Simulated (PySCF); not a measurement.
Gas-phase reaction: 2 SiOCl₂ + 2 SiH → Si₂O₂ + 2 SiHCl₂

Energies from PySCF (xtb for GFN2), thermal terms from the rigid-rotor harmonic-oscillator model, ideal gas at 1 bar. † marks an energy on the PBE0/def2-TZVP geometry and frequencies; other levels use their own. CCSD(T) freezes the core. Open shells (unrestricted): SiH (multiplicity 2), SiHCl₂ (multiplicity 2); the rest are closed-shell singlets. GFN2 has no spin-polarisation term. Spin-orbit splitting is ignored; it lowers the true energy and changes the entropy of SiH. B3LYP is the form with VWN-RPA correlation. SiOCl₂, Si₂O₂, SiHCl₂: computed as isolated molecules; such fragments, hydroxides, amides, oligomers or adducts are transient or little studied in the gas. CCSD(T) isn't extrapolated to the basis-set limit. Warning, large T1 diagnostic: SiH (CCSD(T)/def2-TZVPP†).

```json
[
 {"level": "B3LYP/def2-TZVP†", "ΔH°(298 K), kJ": "-526"},
 {"level": "CCSD(T)/def2-TZVPP†", "ΔH°(298 K), kJ": "?"},
 {"level": "GFN2-xTB", "ΔH°(298 K), kJ": "-274"},
 {"level": "PBE/def2-SVP", "ΔH°(298 K), kJ": "?"},
 {"level": "PBE0/def2-QZVP†", "ΔH°(298 K), kJ": "?"},
 {"level": "r2SCAN/def2-TZVP†", "ΔH°(298 K), kJ": "-552"}
]
```

Complete the blanks.


- CCSD(T)/def2-TZVPP†, ΔH°(298 K), kJ: -523
- PBE/def2-SVP, ΔH°(298 K), kJ: -532
- PBE0/def2-QZVP†, ΔH°(298 K), kJ: -559
